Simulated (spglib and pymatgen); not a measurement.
**BaSn5: one structure**

Data:

```
BaSn5
1.0
    5.38735     0.00000     0.00000
   -2.69368     4.66558     0.00000
    0.00000     0.00000     7.31306
Ba Sn
1 5
Direct
  0.00000   0.00000   0.50000
  0.66667   0.33333   0.79599
  0.33333   0.66667   0.20401
  0.33333   0.66667   0.79599
  0.66667   0.33333   0.20401
  0.00000   0.00000   0.00000
```

Question: Reduce this cell to its standard setting and name the space group.

Answer: Hexagonal, point group 6/mmm, Pearson symbol hP6; the primitive cell holds 6 atoms. Sites, in one of the equivalent choices of origin:

Space group P6/mmm (No. 191); a = b = 5.3874 Å, c = 7.3131 Å, α = β = 90.00°, γ = 120.00°

| atom | site | symmetry | x | y | z |
|---|---|---|---|---|---|
| Ba | 1b | 6/mmm | 0.0000 | 0.0000 | 0.5000 |
| Sn | 4h | 3m. | 0.3333 | 0.6667 | 0.2040 |
| Sn | 1a | 6/mmm | 0.0000 | 0.0000 | 0.0000 |

Structure: Materials Project mp-571353, relaxed with DFT. By spglib and pymatgen, symprec 0.01 Å.
